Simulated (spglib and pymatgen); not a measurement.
Zr$_{4}$Re$_{2}$N: one structure

```cif
data_N16Re32Zr64
_chemical_formula_sum 'Zr64 Re32 N16'
_space_group_name_H-M_alt 'Fd-3m :1'
_space_group_IT_number 227
_space_group_name_Hall 'F 4d 2 3 -1d'
_cell_length_a 12.52100
_cell_length_b 12.52100
_cell_length_c 12.52100
_cell_angle_alpha 90.000
_cell_angle_beta 90.000
_cell_angle_gamma 90.000
loop_
_atom_site_label
_atom_site_type_symbol
_atom_site_symmetry_multiplicity
_atom_site_Wyckoff_symbol
_atom_site_fract_x
_atom_site_fract_y
_atom_site_fract_z
_atom_site_occupancy
Zr1 Zr 16 c 0.12500 0.12500 0.12500 1
Zr2 Zr 48 f 0.00000 0.00000 0.31414 1
Re1 Re 32 e 0.33304 0.33304 0.33304 1
N1 N 16 d 0.62500 0.62500 0.62500 1
```

Problem. Compute the powder pattern for neutron radiation (λ = 1.5401 Å).

Solution. Simulated powder pattern, neutron, λ = 1.5401 Å (kinematic, ideal powder, no thermal factors, coherent scattering alone; the 30 strongest lines at most, above 1 %, up to 2θ = 90°):

```csv
2θ (°),d (Å),I/Imax (%),hkl
20.04,4.427,1.0,(220)
23.54,3.775,11,(311)
24.60,3.615,2.7,(222)
28.48,3.130,9.6,(400)
35.07,2.556,30,(422)
37.27,2.410,100,(511)+(333)
40.72,2.213,56,(440)
43.31,2.087,19,(442)
48.15,1.888,31,(622)
50.44,1.807,13,(444)
52.11,1.753,21,(711)+(551)
54.80,1.673,3.9,(642)
56.38,1.630,13,(731)+(553)
58.94,1.565,4.1,(800)
62.91,1.476,75,(660)+(822)
64.36,1.446,13,(555)+(751)
64.84,1.436,19,(662)
66.74,1.400,9.8,(840)
68.15,1.374,2.0,(753)+(911)
68.62,1.366,18,(842)
74.11,1.278,2.5,(844)
75.46,1.258,55,(933)+(755)
77.69,1.228,7.3,(10 2 0)+(862)
79.01,1.210,8.0,(773)+(951)
79.45,1.205,49,(10 2 2)+(666)
82.53,1.168,2.8,(953)
86.01,1.129,5.4,(775)+(11 1 1)
88.18,1.107,4.9,(880)
89.48,1.094,2.7,(971)+(955)
89.92,1.090,14,(10 4 4)+(882)
```

Structure: Materials Project mp-1193819, relaxed with DFT. (spglib and pymatgen; tolerance 0.01 Å.)
